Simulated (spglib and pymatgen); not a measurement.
```
K3(PdO2)2
1.0
    3.06555    -4.57925     0.00000
    3.06555     4.57925     0.00000
    0.00000     0.00000    11.33917
K Pd O
6 4 8
Cartesian
  3.06555   1.35234   0.75655
  3.06555  -1.35234  10.58262
  3.06555  -1.35234   6.42613
  3.06555   1.35234   4.91304
  3.06555   1.95497   8.50438
  3.06555  -1.95497   2.83479
  3.06555   3.86607   2.83479
  3.06555  -3.86607   8.50438
  0.00000   0.00000   5.66958
  0.00000   0.00000   0.00000
  1.30120   0.75841  10.03414
  4.82990  -0.75841   1.30503
  4.82990  -0.75841   4.36456
  1.30120   0.75841   6.97461
  1.30120  -0.75841   1.30503
  4.82990   0.75841  10.03414
  4.82990   0.75841   6.97461
  1.30120  -0.75841   4.36456
```

Q: Compute the reciprocal basis b1, b2, b3 (a_i·b_j = 2π δ_ij).

A: rows in 1/Å:
```
 1.0248  -0.6861   0.0000
 1.0248   0.6861   0.0000
 0.0000   0.0000   0.5541
```

Zone volume 0.7792 Å⁻³.

Q: Reduce the Γ-centred 9×9×4 Monkhorst–Pack mesh by symmetry and time reversal: how many points are left?

A: 75 of 324.

The structure is the DFT-relaxed one (GGA, GGA+U or r2SCAN) of Materials Project entry mp-560563. (spglib and pymatgen; tolerance 0.01 Å.)
